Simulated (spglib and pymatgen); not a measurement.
## Nb(Te₂I₃)₂: a form to analyse

```
Nb(Te2I3)2
1.0
    8.32470     0.00000     0.00000
   -1.68743    11.40316     0.00000
   -3.69019    -5.11352    10.61629
Nb Te I
2 8 12
Direct
  0.48720   0.35370   0.45860
  0.51280   0.64630   0.54140
  0.58330   0.83730   0.80080
  0.41670   0.16270   0.19920
  0.71860   0.52290   0.41550
  0.28140   0.47710   0.58450
  0.52490   0.21810   0.62320
  0.47510   0.78190   0.37680
  0.78520   0.55670   0.65560
  0.21480   0.44330   0.34440
  0.79340   0.89640   0.63930
  0.20660   0.10360   0.36070
  0.15930   0.65010   0.15850
  0.84070   0.34990   0.84150
  0.66860   0.23250   0.10800
  0.33140   0.76750   0.89200
  0.70310   0.74340   0.24750
  0.29690   0.25660   0.75250
  0.86240   0.80350   0.97270
  0.13760   0.19650   0.02730
  0.27130   0.81440   0.56200
  0.72870   0.18560   0.43800
```

### Question
Compute the reciprocal basis b1, b2, b3 (a_i·b_j = 2π δ_ij).

### Answer
rows in 1/Å:
```
0.7548  0.1117  0.3162
0.0000  0.5510  0.2654
0.0000  0.0000  0.5918
```

Zone volume 0.2461 Å⁻³.

### Question
How many irreducible k-points remain of a Γ-centred 3×3×2 mesh, with time reversal?

### Answer
10 of 18.

Structure: Materials Project mp-570873, relaxed with DFT. (spglib and pymatgen; tolerance 0.01 Å.)
